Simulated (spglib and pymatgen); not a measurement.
# Tl(WO₃)₃ in P6mm

Space group P6mm (No. 183); a = b = 7.4091 Å, c = 3.8178 Å, α = β = 90.00°, γ = 120.00°

```
atom  site  symmetry       x       y       z
----  ----  --------  ------  ------  ------
Tl      1a       6mm  0.0000  0.0000  0.9332
W       3c       2mm  0.5000  0.5000  0.4987
O       3c       2mm  0.5000  0.5000  0.9993
O       6e       .m.  0.2108  0.4217  0.4999
```

In the conventional cell, repeated periodically, the W atom at (0.5000, 0.5000, 0.4987) of the first cell is replaced by Sc; no atom relaxes.

Task: What space group results, and how do the sites split?

Result: Orthorhombic, point group mm2 (order 4, from 12), Pearson symbol oS26. (No energy is implied.) Sites in one of the equivalent settings:

Space group Cmm2 (No. 35); a = 7.4091 Å, b = 12.8330 Å, c = 3.8178 Å, α = β = γ = 90.00°

| atom | site | symmetry | x | y | z |
|---|---|---|---|---|---|
| Tl | 2a | mm2 | 0.0000 | 0.0000 | 0.0668 |
| Sc | 2b | mm2 | 0.0000 | 0.5000 | 0.5013 |
| W | 4c | ..2 | 0.2500 | 0.2500 | 0.5013 |
| O | 2b | mm2 | 0.0000 | 0.5000 | 0.0007 |
| O | 4c | ..2 | 0.2500 | 0.2500 | 0.0007 |
| O | 8f | 1 | 0.3162 | 0.1054 | 0.5001 |
| O | 4e | m.. | 0.0000 | 0.2108 | 0.5001 |

Structure: Materials Project mp-766046, relaxed with DFT. Analysis: spglib and pymatgen, 0.01 Å.
